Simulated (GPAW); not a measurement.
**Mg/Au(111): work function by functional and basis**

Wanted: work functions and dipole of Mg/Au(111), with the cost of each level.

Program: GPAW 26.7.0. Level of theory: GPAW, PAW setups; slab in vacuum, relaxation, in the first sound run; inputs show where later runs differ. Results are calculated unless marked as measured.

## (1) Set-up

The cell holds 5 atoms: 4 Au and 1 Mg. Its edges and angles: a = 2.885 Å, b = 2.885 Å, c = 27.451 Å, α = 90.0°, β = 90.0°, γ = 60.0°. Vacuum lies along c.

## (2) Relaxing the atoms

Forces are removed first; all later runs use this geometry. The lowest 2 atoms are held at bulk positions and keep their forces.

Input file run.py:

```python
import json
import numpy as np
from ase import Atoms
from ase.constraints import FixAtoms
from ase.optimize import BFGS
from gpaw import GPAW, PW

slab = Atoms(
    ['Au', 'Au', 'Au', 'Au', 'Mg'],
    positions=[
        [0.00000, 0.00000, 9.00000],
        [1.44250, 0.83283, 11.35559],
        [2.88500, 1.66565, 13.71118],
        [0.00000, 0.00000, 16.06677],
        [1.44250, 0.83283, 18.45109]],
    cell=[[2.885, 0.0, 0.0], [1.4425, 2.49848, 0.0], [0.0, 0.0, 27.45109]],
    pbc=[True, True, False])

slab.calc = GPAW(mode=PW(400), xc='PBE', kpts={'size': (13, 13, 1), 'gamma': True},
                 occupations={'name': 'fermi-dirac', 'width': 0.1}, nbands='200%',
                 convergence={'density': 1e-05}, maxiter=200,
                 poissonsolver={'dipolelayer': 'xy'},
                 symmetry={'tolerance': 1e-3, 'extra_ids': [1, 1, 0, 0, 0]}, txt='slab.txt')
result = {}
slab.set_constraint(FixAtoms([0, 1]))
path = []
opt = BFGS(slab, maxstep=0.2)
opt.attach(lambda: path.append((slab.get_potential_energy(), slab.positions.tolist(), slab.get_forces().tolist())))
result['relaxed'] = bool(opt.run(fmax=0.03, steps=40))
result['path'] = path
energy = slab.get_potential_energy()
fermi = slab.calc.get_fermi_level()
v = slab.calc.get_electrostatic_potential().mean((0, 1)) - fermi
n = slab.calc.get_pseudo_density().mean((0, 1))
L = slab.cell[2, 2]
z = np.arange(len(v)) * L / len(v)
low, high = slab.positions[:, 2].min(), slab.positions[:, 2].max()
below, above = np.interp([low - 6.8, high + 6.8], z, v)
slopes = [np.interp(x, z, np.gradient(v, z)) for x in (low - 6.8, high + 6.8)]
eps = np.array([[slab.calc.get_eigenvalues(k, s) for k in range(len(slab.calc.get_ibz_k_points()))]
                for s in range(slab.calc.get_number_of_spins())]) - fermi
top, bottom = eps[eps < 0].max(), eps[eps > 0].min()
dipole = slab.get_dipole_moment()[2]
print(f'energy {energy:.4f} eV, Fermi level {fermi:.4f} eV, dipole {dipole:.5f} e A')
print(f'potential 6.8 A off the faces, from the Fermi level: lower {below:.4f} eV, upper {above:.4f} eV')
print(f'slope of the potential there: lower {slopes[0]:.5f}, upper {slopes[1]:.5f} eV/A')
print(f'nearest levels on the mesh: {top:.4f} and {bottom:.4f} eV')
print('magnetic moment', round(slab.get_magnetic_moment(), 3))
result.update(energy=energy, fermi=fermi, dipole=dipole, below=below, above=above, slopes=slopes, edges=[top, bottom],
              z=z.tolist(), v=v.tolist(), n=n.tolist(), positions=slab.positions.tolist(),
              forces=slab.get_forces(apply_constraint=False).tolist(), moments=slab.get_magnetic_moments().tolist())
json.dump(result, open('result.json', 'w'))
```

On the command line:

```sh
> OMP_NUM_THREADS=1 OPENBLAS_NUM_THREADS=1 python run.py
```

Log:

```text
Step          Energy          fmax
BFGS:    0      -13.613196        0.744934
BFGS:    1      -13.621163        0.655785
BFGS:    2      -13.647544        0.288362
BFGS:    3      -13.650275        0.321390
BFGS:    4      -13.657595        0.318494
BFGS:    5      -13.665948        0.333714
BFGS:    6      -13.675852        0.346551
BFGS:    7      -13.682209        0.295124
BFGS:    8      -13.685217        0.237910
BFGS:    9      -13.688537        0.262973
BFGS:   10      -13.694369        0.257049
BFGS:   11      -13.699679        0.170695
BFGS:   12      -13.702122        0.074548
BFGS:   13      -13.702749        0.025806
energy -13.6689 eV, Fermi level 1.2113 eV, dipole 0.04143 e A
potential 6.8 A off the faces, from the Fermi level: lower 5.1961 eV, upper 4.1526 eV
slope of the potential there: lower -0.00001, upper 0.00003 eV/A
nearest levels on the mesh: -0.0253 and 0.0575 eV
magnetic moment 0.0
```

Elapsed: 26 min, on 1 thread of Arm Neoverse V1, shared host; peak memory 0.25 GiB.

Step by step:

```csv
step,energy less that of the first step (eV),largest force (eV/Å)
1,0.0000,0.7449
2,-0.0079,0.6558
3,-0.0343,0.2884
4,-0.0370,0.3214
5,-0.0442,0.3185
6,-0.0524,0.3337
7,-0.0619,0.3466
8,-0.0679,0.2951
9,-0.0707,0.2379
10,-0.0737,0.2630
11,-0.0792,0.2570
12,-0.0842,0.1707
13,-0.0866,0.0745
14,-0.0873,0.0258
```

The atoms that moved most (Å):

| atom | dx | dy | dz | length |
| --- | --- | --- | --- | --- |
| Au4 | 0.000 | 0.000 | 0.315 | 0.315 |
| Mg5 | 0.000 | 0.000 | 0.290 | 0.290 |
| Au3 | 0.000 | 0.000 | 0.120 | 0.120 |

The relaxed structure:

```xyz
5
Lattice="2.8850 0.0000 0.0000 1.4425 2.4985 0.0000 0.0000 0.0000 27.4511" Properties=species:S:1:pos:R:3
Au    0.0000    0.0000    9.0000
Au    1.4425    0.8328   11.3556
Au    2.8850    1.6657   13.8310
Au    0.0000    0.0000   16.3813
Mg    1.4425    0.8328   18.7408
```

Numbers from this step:

- dipole along the normal: 0.04143 e·Å
- levels nearest the Fermi level on the mesh: -0.02534, 0.05752 eV from the Fermi level
- upper work function: 4.153 eV
- lower work function: 5.196 eV

The electrostatic potential energy of an electron (without an applied field's), less the Fermi level, planar mean oscillates, so the rows of the table below give means over windows of 2.47 Å about each position, cut where the curve ends. Its maxima inside the range that stand out by 2 % of the span (Å: eV): 10.2: 0.500, 12.5: 1.19, 15.1: 1.52, 17.6: 0.174. Its minima: 9.0: -23.2, 11.4: -23.5, 13.8: -23.4, 16.4: -23.6, 18.8: -12.7.

Table of electrostatic potential energy of an electron (without an applied field's), less the Fermi level, planar mean by z; means over each step:

z (Å), electrostatic potential energy of an electron (without an applied field's), less the Fermi level, planar mean (eV) and a bar from the least value:
```
     1.24        5.2 ##############################
     3.71        5.2 ##############################
     6.17        5.1 ##############################
     8.64       -8.3 ##
    11.11       -9.4 
    13.58       -9.1 #
    16.05       -9.2 
    18.52       -5.1 #########
    20.99        3.4 ##########################
    23.46        4.2 ############################
    25.93        4.2 ############################
```

The pseudo valence density, planar mean oscillates, so the rows of the table below give means over windows of 2.36 Å about each position, cut where the curve ends. Its maxima inside the range that stand out by 2 % of the span (Å: e/Å³): 9.0: 1.27, 11.4: 1.28, 13.7: 1.23, 16.3: 1.25, 18.7: 1.81. Its minima: 10.1: 0.256, 12.7: 0.210, 15.0: 0.191, 17.8: 0.146.

Pseudo valence density, planar mean against z; means over each step:

z (Å), pseudo valence density, planar mean (e/Å³) and a bar:
```
     3.54       0.00 
     5.90       0.00 
     8.26       0.52 ########################
    10.62       0.65 ##############################
    12.98       0.61 ############################
    15.34       0.56 ##########################
    17.70       0.65 ##############################
    20.06       0.19 #########
    22.42       0.00 
    24.78       0.00
```

The relaxation lowered the energy of the cell by 0.0873 eV (energies extrapolated to zero smearing; the optimiser's log prints free energies). The largest force left on a free atom is 0.026 eV/Å.

## (3) Plane waves, PBE

With the geometry fixed, the planar mean of the potential gives the vacuum level on each side.

This step: GPAW, PAW setups; slab in vacuum (GPAW 26.7.0).

run.py: that of step 2 with these lines changed.

```diff
@@ -3,4 +3,2 @@
 from ase import Atoms
-from ase.constraints import FixAtoms
-from ase.optimize import BFGS
 from gpaw import GPAW, PW
@@ -12,5 +10,5 @@
         [1.44250, 0.83283, 11.35559],
-        [2.88500, 1.66565, 13.71118],
-        [0.00000, 0.00000, 16.06677],
-        [1.44250, 0.83283, 18.45109]],
+        [2.88500, 1.66565, 13.83098],
+        [-0.00000, 0.00000, 16.38135],
+        [1.44250, 0.83283, 18.74082]],
     cell=[[2.885, 0.0, 0.0], [1.4425, 2.49848, 0.0], [0.0, 0.0, 27.45109]],
@@ -22,10 +20,4 @@
                  poissonsolver={'dipolelayer': 'xy'},
-                 symmetry={'tolerance': 1e-3, 'extra_ids': [1, 1, 0, 0, 0]}, txt='slab.txt')
+                 symmetry={'tolerance': 1e-3}, txt='slab.txt')
 result = {}
-slab.set_constraint(FixAtoms([0, 1]))
-path = []
-opt = BFGS(slab, maxstep=0.2)
-opt.attach(lambda: path.append((slab.get_potential_energy(), slab.positions.tolist(), slab.get_forces().tolist())))
-result['relaxed'] = bool(opt.run(fmax=0.03, steps=40))
-result['path'] = path
 energy = slab.get_potential_energy()
```

Log:

```text
energy -13.6689 eV, Fermi level 1.2114 eV, dipole 0.04147 e A
potential 6.8 A off the faces, from the Fermi level: lower 5.1962 eV, upper 4.1523 eV
slope of the potential there: lower -0.00002, upper 0.00004 eV/A
nearest levels on the mesh: -0.0253 and 0.0575 eV
magnetic moment 0.0
```

Run time: 2.6 min. Hardware: 1 thread; peak memory 0.25 GiB.

This step gave:

* dipole along the normal: 0.04147 e·Å
* levels nearest the Fermi level on the mesh: -0.02531, 0.05754 eV from the Fermi level
* upper work function: 4.152 eV

The electrostatic potential energy of an electron (without an applied field's), less the Fermi level, planar mean oscillates, so the rows of the table below give means over windows of 2.47 Å about each position, cut where the curve ends. Its maxima inside the range that stand out by 2 % of the span (Å: eV): 10.2: 0.500, 12.5: 1.19, 15.1: 1.52, 17.6: 0.174. Its minima: 9.0: -23.2, 11.4: -23.5, 13.8: -23.4, 16.4: -23.6, 18.8: -12.7.

The electrostatic potential energy of an electron (without an applied field's), less the Fermi level, planar mean by z; means over each step:

```
z (Å)  electrostatic potential energy of an electron (without an applied field's), less the Fermi level, planar mean (eV)
 1.24                                                                                                                5.16
 3.71                                                                                                                5.20
 6.17                                                                                                                5.09
 8.64                                                                                                               -8.30
11.11                                                                                                               -9.39
13.58                                                                                                               -9.11
16.05                                                                                                               -9.21
18.52                                                                                                               -5.12
20.99                                                                                                                3.43
23.46                                                                                                                4.15
25.93                                                                                                                4.16
```

The pseudo valence density, planar mean oscillates, so the rows of the table below give means over windows of 2.36 Å about each position, cut where the curve ends. Its maxima inside the range that stand out by 2 % of the span (Å: e/Å³): 9.0: 1.27, 11.4: 1.28, 13.7: 1.23, 16.3: 1.25, 18.7: 1.81. Its minima: 10.1: 0.256, 12.7: 0.210, 15.0: 0.191, 17.8: 0.146.

Pseudo valence density, planar mean against z; means over each step:

| z (Å) | pseudo valence density, planar mean (e/Å³) |
| --- | --- |
| 3.54 | 3.1e-6 |
| 5.90 | 0.00200 |
| 8.26 | 0.516 |
| 10.62 | 0.648 |
| 12.98 | 0.607 |
| 15.34 | 0.562 |
| 17.70 | 0.646 |
| 20.06 | 0.193 |
| 22.42 | 7.9e-4 |
| 24.78 | 2.5e-6 |

Force by atom:

| atom | x (eV/Å) | y (eV/Å) | z (eV/Å) | size |
| --- | --- | --- | --- | --- |
| Au1 | 0.000 | 0.000 | -0.570 | 0.570 |
| Au2 | 0.000 | 0.000 | 0.571 | 0.571 |
| Au3 | 0.000 | 0.000 | -0.008 | 0.008 |
| Au4 | 0.000 | 0.000 | 0.026 | 0.026 |
| Mg5 | 0.000 | 0.000 | -0.018 | 0.018 |

The potential is flat to 3.7e-5 eV/Å where it is read, so the vacuum is wide enough.

## (4) Self-consistent run: xc = "LDA"

The same geometry under LDA, to see how far the functional moves the levels against the vacuum.

run.py: that of step 3 with these lines changed.

```diff
@@ -16,3 +16,3 @@
 
-slab.calc = GPAW(mode=PW(400), xc='PBE', kpts={'size': (13, 13, 1), 'gamma': True},
+slab.calc = GPAW(mode=PW(400), xc='LDA', kpts={'size': (13, 13, 1), 'gamma': True},
                  occupations={'name': 'fermi-dirac', 'width': 0.1}, nbands='200%',
```

Log:

```text
energy -18.5526 eV, Fermi level 0.8956 eV, dipole 0.05280 e A
potential 6.8 A off the faces, from the Fermi level: lower 5.6170 eV, upper 4.2889 eV
slope of the potential there: lower -0.00006, upper 0.00004 eV/A
nearest levels on the mesh: -0.0238 and 0.0564 eV
magnetic moment 0.0
```

It took 2.9 min on 1 thread; peak memory 0.25 GiB.

Numbers from this step:

```yaml
dipole_along_the_normal: 0.05280 e·Å
levels_nearest_the_fermi_level_on_the_mesh: -0.02378, 0.05640 eV from the Fermi level
upper_work_function: 4.289 eV
lower_work_function: 5.617 eV
```

The electrostatic potential energy of an electron (without an applied field's), less the Fermi level, planar mean oscillates, so the rows of the table below give means over windows of 2.47 Å about each position, cut where the curve ends. Its maxima inside the range that stand out by 2 % of the span (Å: eV): 1.2: 5.62, 10.2: 0.961, 12.5: 1.64, 15.1: 1.97, 17.6: 0.519. Its minima: 9.0: -22.9, 11.4: -23.1, 13.8: -23.1, 16.4: -23.3, 18.8: -12.5.

Table of electrostatic potential energy of an electron (without an applied field's), less the Fermi level, planar mean by z; means over each step:

```
z (Å)  electrostatic potential energy of an electron (without an applied field's), less the Fermi level, planar mean (eV)
 1.24                                                                                                                5.57
 3.71                                                                                                                5.62
 6.17                                                                                                                5.51
 8.64                                                                                                               -7.91
11.11                                                                                                               -8.99
13.58                                                                                                               -8.72
16.05                                                                                                               -8.83
18.52                                                                                                               -4.87
20.99                                                                                                                3.56
23.46                                                                                                                4.29
25.93                                                                                                                4.29
```

The pseudo valence density, planar mean oscillates, so the rows of the table below give means over windows of 2.36 Å about each position, cut where the curve ends. Its maxima inside the range that stand out by 2 % of the span (Å: e/Å³): 9.0: 1.27, 11.4: 1.28, 13.7: 1.23, 16.3: 1.24, 18.7: 1.81. Its minima: 10.1: 0.257, 12.7: 0.211, 15.0: 0.192, 17.8: 0.146.

The pseudo valence density, planar mean by z; means over each step:

```csv
z (Å),"pseudo valence density, planar mean (e/Å³)"
3.54,2.5e-6
5.90,0.00199
8.26,0.515
10.62,0.648
12.98,0.607
15.34,0.563
17.70,0.646
20.06,0.193
22.42,8.0e-4
24.78,2.4e-6
```

Force by atom:

| atom | x (eV/Å) | y (eV/Å) | z (eV/Å) | size |
| --- | --- | --- | --- | --- |
| Au1 | 0.000 | 0.000 | 0.008 | 0.008 |
| Au2 | 0.000 | 0.000 | 0.497 | 0.497 |
| Au3 | 0.000 | 0.000 | -0.061 | 0.061 |
| Au4 | 0.000 | 0.000 | -0.100 | 0.100 |
| Mg5 | 0.000 | 0.000 | -0.343 | 0.343 |

The upper face's work function is 4.289 eV, against 4.152 eV in the first plane-wave PBE run at this geometry.

## (5) Self-consistent run: xc = "RPBE"

The same geometry under RPBE, to see how far the functional moves the levels against the vacuum.

run.py: that of step 4 with these lines changed.

```diff
@@ -16,3 +16,3 @@
 
-slab.calc = GPAW(mode=PW(400), xc='LDA', kpts={'size': (13, 13, 1), 'gamma': True},
+slab.calc = GPAW(mode=PW(400), xc='RPBE', kpts={'size': (13, 13, 1), 'gamma': True},
                  occupations={'name': 'fermi-dirac', 'width': 0.1}, nbands='200%',
```

Log:

```text
energy -11.2077 eV, Fermi level 1.3303 eV, dipole 0.03680 e A
potential 6.8 A off the faces, from the Fermi level: lower 5.0141 eV, upper 4.0875 eV
slope of the potential there: lower -0.00001, upper 0.00003 eV/A
nearest levels on the mesh: -0.0280 and 0.0560 eV
magnetic moment 0.0
```

The job ended after 2.8 min (1 thread; peak memory 0.25 GiB).

Numbers from this step:

```yaml
dipole_along_the_normal: 0.03680 e·Å
levels_nearest_the_fermi_level_on_the_mesh: -0.02803, 0.05604 eV from the Fermi level
upper_work_function: 4.088 eV
lower_work_function: 5.014 eV
```

The upper face's work function is 4.088 eV, against 4.152 eV in the first plane-wave PBE run at this geometry.

## (6) Self-consistent run: xc = "revPBE"

The same geometry under revPBE, to see how far the functional moves the levels against the vacuum.

run.py: that of step 5 with these lines changed.

```diff
@@ -16,3 +16,3 @@
 
-slab.calc = GPAW(mode=PW(400), xc='RPBE', kpts={'size': (13, 13, 1), 'gamma': True},
+slab.calc = GPAW(mode=PW(400), xc='revPBE', kpts={'size': (13, 13, 1), 'gamma': True},
                  occupations={'name': 'fermi-dirac', 'width': 0.1}, nbands='200%',
```

Log:

```text
energy -11.6222 eV, Fermi level 1.3096 eV, dipole 0.03759 e A
potential 6.8 A off the faces, from the Fermi level: lower 5.0362 eV, upper 4.0897 eV
slope of the potential there: lower -0.00001, upper 0.00004 eV/A
nearest levels on the mesh: -0.0277 and 0.0566 eV
magnetic moment 0.0
```

Elapsed: 2.7 min, on 1 thread; peak memory 0.25 GiB.

Numbers from this step:

```yaml
dipole_along_the_normal: 0.03759 e·Å
levels_nearest_the_fermi_level_on_the_mesh: -0.02772, 0.05656 eV from the Fermi level
upper_work_function: 4.090 eV
lower_work_function: 5.036 eV
```

The electrostatic potential energy of an electron (without an applied field's), less the Fermi level, planar mean oscillates, so the rows of the table below give means over windows of 2.47 Å about each position, cut where the curve ends. Its maxima inside the range that stand out by 2 % of the span (Å: eV): 10.2: 0.399, 12.5: 1.08, 15.1: 1.42, 17.6: 0.0760. Its minima: 9.0: -23.3, 11.4: -23.5, 13.8: -23.5, 16.4: -23.6, 18.8: -12.8.

The electrostatic potential energy of an electron (without an applied field's), less the Fermi level, planar mean by z; means over each step:

```csv
z (Å),"electrostatic potential energy of an electron (without an applied field's), less the Fermi level, planar mean (eV)"
1.24,5.00
3.71,5.04
6.17,4.93
8.64,-8.39
11.11,-9.48
13.58,-9.19
16.05,-9.29
18.52,-5.22
20.99,3.37
23.46,4.09
25.93,4.09
```

The upper face's work function is 4.090 eV, against 4.152 eV in the first plane-wave PBE run at this geometry.

## (7) OptPBE vdW: xc = "optPBE-vdW"

The same geometry under optPBE-vdW, to see how far the functional moves the levels against the vacuum (the van der Waals functionals take revPBE setups).

run.py: that of step 6 with these lines changed.

```diff
@@ -16,3 +16,3 @@
 
-slab.calc = GPAW(mode=PW(400), xc='revPBE', kpts={'size': (13, 13, 1), 'gamma': True},
+slab.calc = GPAW(mode=PW(400), xc='optPBE-vdW', kpts={'size': (13, 13, 1), 'gamma': True},
                  occupations={'name': 'fermi-dirac', 'width': 0.1}, nbands='200%',
```

Log:

```text
energy -83.4241 eV, Fermi level 1.1601 eV, dipole 0.04438 e A
potential 6.8 A off the faces, from the Fermi level: lower 5.3511 eV, upper 4.2343 eV
slope of the potential there: lower 0.00002, upper 0.00004 eV/A
nearest levels on the mesh: -0.0368 and 0.0390 eV
magnetic moment 0.0
```

It took 2.9 min on 1 thread; peak memory 0.38 GiB.

Numbers from this step:

```
dipole along the normal                    : 0.04438 e·Å
levels nearest the Fermi level on the mesh : -0.03683, 0.03904 eV from the Fermi level
upper work function                        : 4.234 eV
lower work function                        : 5.351 eV
```

The upper face's work function is 4.234 eV, against 4.152 eV in the first plane-wave PBE run at this geometry.

[end of part 1 of 2]

[Logs are printed without paths, hosts, clocks, repeated set-up lines and the standing remarks that a program may print on its own settings, such as how far it seeks lower states.]

[Hosts, paths, dates, database ids (printed as entryN), source tags and the programs' standing remarks are cut or masked in the printed files.]
